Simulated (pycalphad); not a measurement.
All values are pycalphad results on the COST 507 light-alloy database (1999) (1 atm), not direct measurements. These are 1990s assessments: newer ones move some temperatures and phases. Amounts are mole fractions of atoms.

Give the equilibrium state of Zn-96.14Sn (wt.%) at 450 K.

bct (Sn), fraction 0.937, with 99.71 Sn wt.%; hcp (Zn), fraction 0.063, with 0.05 Sn wt.%.

Give the equilibrium state of Zn-96.14Sn (wt.%) at 475 K.


```
T = 475.00 K, P = 101325 Pa, N = 1 mol of atoms
G = -25287 J/mol, H = 9580 J/mol, S = 73.40 J/(mol K)  (SER reference)
chemical potentials (J/mol): Zn -21399, Sn -25571
phase             fraction      x(Zn)      x(Sn)
LIQUID              0.5479     0.1197     0.8803
BCT_A5              0.4521     0.0053     0.9947
```

BCT_A5 is bct (Sn).
